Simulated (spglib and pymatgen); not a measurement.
# Er2CdPd2 in P4/mbm

Space group P4/mbm (No. 127); a = b = 7.6595 Å, c = 3.6238 Å, α = β = γ = 90.00°

```json
[
 {"atom": "Er", "site": "4h", "symmetry": "m.2m", "x": "0.1713", "y": "0.3287", "z": "0.5000"},
 {"atom": "Cd", "site": "2a", "symmetry": "4/m..", "x": "0.0000", "y": "0.0000", "z": "0.0000"},
 {"atom": "Pd", "site": "4g", "symmetry": "m.2m", "x": "0.3706", "y": "0.1294", "z": "0.0000"}
]
```

Q: Expand the sites to the full conventional cell.

A: 10 atoms, in fractional coordinates:

```json
[
 {"atom": "Er", "x": "0.1713", "y": "0.3287", "z": "0.5000"},
 {"atom": "Er", "x": "0.3287", "y": "0.8287", "z": "0.5000"},
 {"atom": "Er", "x": "0.6713", "y": "0.1713", "z": "0.5000"},
 {"atom": "Er", "x": "0.8287", "y": "0.6713", "z": "0.5000"},
 {"atom": "Cd", "x": "0.0000", "y": "0.0000", "z": "0.0000"},
 {"atom": "Cd", "x": "0.5000", "y": "0.5000", "z": "0.0000"},
 {"atom": "Pd", "x": "0.1294", "y": "0.6294", "z": "0.0000"},
 {"atom": "Pd", "x": "0.3706", "y": "0.1294", "z": "0.0000"},
 {"atom": "Pd", "x": "0.6294", "y": "0.8706", "z": "0.0000"},
 {"atom": "Pd", "x": "0.8706", "y": "0.3706", "z": "0.0000"}
]
```

Structure: Materials Project mp-1205644, relaxed with DFT. Analysis: spglib and pymatgen, 0.01 Å.
